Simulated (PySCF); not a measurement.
Gas-phase reaction: 3 SnO + FO + 3 H ⇌ 2 SnO2 + SnH3F

Method: PySCF energies (xtb for GFN2) plus ideal-gas RRHO corrections (1 bar). † marks an energy on the PBE0/def2-TZVP geometry and frequencies; other levels use their own. CCSD(T) freezes the core. Open shells (unrestricted): FO (multiplicity 2, electronic degeneracy 4), H (multiplicity 2); the rest are closed-shell singlets. GFN2 has no spin-polarisation term. Spin-orbit splitting is ignored; it lowers the true energy and changes the entropy of FO. Sn: scalar-relativistic def2 core potential, no spin-orbit coupling. SnO2, SnH3F: computed as isolated molecules; such fragments, hydroxides, amides, oligomers or adducts are transient or little studied in the gas. CCSD(T) isn't extrapolated to the basis-set limit; its ΔH°(298 K) is -794.6 kJ in def2-SVP and -916.2 kJ in def2-TZVPP. The harmonic model lacks anharmonicity and excited electronic states, which grow with temperature; levels with a mode under 35 cm⁻¹ are left out. Warning, large T1 diagnostic: SnO, SnO2 (CCSD(T)/def2-TZVPP†).

```json
[
 {"level": "CCSD(T)/def2-TZVPP†", "ΔE electronic, kJ": "-959", "ΔH°(298 K), kJ": "-916", "ΔS°(298 K), J/K": "-480", "ΔG°(2500 K), kJ": "301"},
 {"level": "GFN2-xTB", "ΔE electronic, kJ": "-1013", "ΔH°(298 K), kJ": "-977", "ΔS°(298 K), J/K": "-456", "ΔG°(2500 K), kJ": "167"},
 {"level": "HF/def2-TZVP†", "ΔE electronic, kJ": "-720", "ΔH°(298 K), kJ": "-677", "ΔS°(298 K), J/K": "-480", "ΔG°(2500 K), kJ": "540"},
 {"level": "PBE/def2-TZVP†", "ΔE electronic, kJ": "-931", "ΔH°(298 K), kJ": "-889", "ΔS°(298 K), J/K": "-480", "ΔG°(2500 K), kJ": "328"},
 {"level": "PBE0/def2-SVP†", "ΔE electronic, kJ": "-863", "ΔH°(298 K), kJ": "-821", "ΔS°(298 K), J/K": "-480", "ΔG°(2500 K), kJ": "396"}
]
```
ΔH° is lowest at GFN2-xTB and highest at HF/def2-TZVP†. No reference value is set beside these.
